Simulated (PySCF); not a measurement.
Gas-phase reaction: 2 CS2 + 6 CH4 ⇌ 4 CH3SH + C4H8 (trans-2-butene)

Computed with PySCF (xtb for GFN2) and rigid-rotor harmonic-oscillator thermochemistry at 1 bar. † marks an energy on the PBE0/def2-TZVP geometry and frequencies; other levels use their own. All species are closed-shell singlets.

PBE/def2-TZVP† gives ΔH°(298 K) = 163 kJ.

Question: What do ωB97M-V/def2-TZVP†, PBE0/def2-SVP†, GFN2-xTB give?

Answer: ωB97M-V/def2-TZVP†: 86 kJ; PBE0/def2-SVP†: 89 kJ; GFN2-xTB: 22 kJ. For scale, ΔH°(298 K) is 163 kJ at this level, 86 kJ at ωB97M-V/def2-TZVP†, and runs from 22 to 250 kJ over the 19 levels computed.
